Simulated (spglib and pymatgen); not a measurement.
```yaml
crystal:
  lattice:
    - [4.65448, 0.00000, 0.00000]
    - [0.13386, 4.99719, 0.00000]
    - [0.37406, 0.28222, 5.68244]
  atoms:
    - { symbol: Ta, position: [0.50927, 0.24736, 0.66980] }
    - { symbol: Ta, position: [0.49073, 0.75264, 0.33020] }
    - { symbol: Mn, position: [0.99970, 0.25271, 0.15617] }
    - { symbol: Mn, position: [0.00030, 0.74729, 0.84383] }
    - { symbol: O, position: [0.77359, 0.58233, 0.11223] }
    - { symbol: O, position: [0.22641, 0.41767, 0.88777] }
    - { symbol: O, position: [0.23098, 0.93619, 0.13187] }
    - { symbol: O, position: [0.76902, 0.06381, 0.86813] }
    - { symbol: O, position: [0.72621, 0.08062, 0.37918] }
    - { symbol: O, position: [0.27379, 0.91938, 0.62082] }
    - { symbol: O, position: [0.27876, 0.43120, 0.39550] }
    - { symbol: O, position: [0.72124, 0.56880, 0.60450] }
```

**Question.** Give the reciprocal lattice vectors (with 2π) and the volume of the Brillouin zone.

**Answer.** rows in 1/Å:
```
 1.3499  -0.0362  -0.0871
 0.0000   1.2573  -0.0624
 0.0000   0.0000   1.1057
```

Zone volume 1.877 Å⁻³.

**Question.** Reduce the Γ-centred 10×10×8 Monkhorst–Pack mesh by symmetry and time reversal: how many points are left?

**Answer.** 404 of 800.

Coordinates from mp-1306705 of the Materials Project (computed, not measured). Worked out with spglib and pymatgen to 0.01 Å.
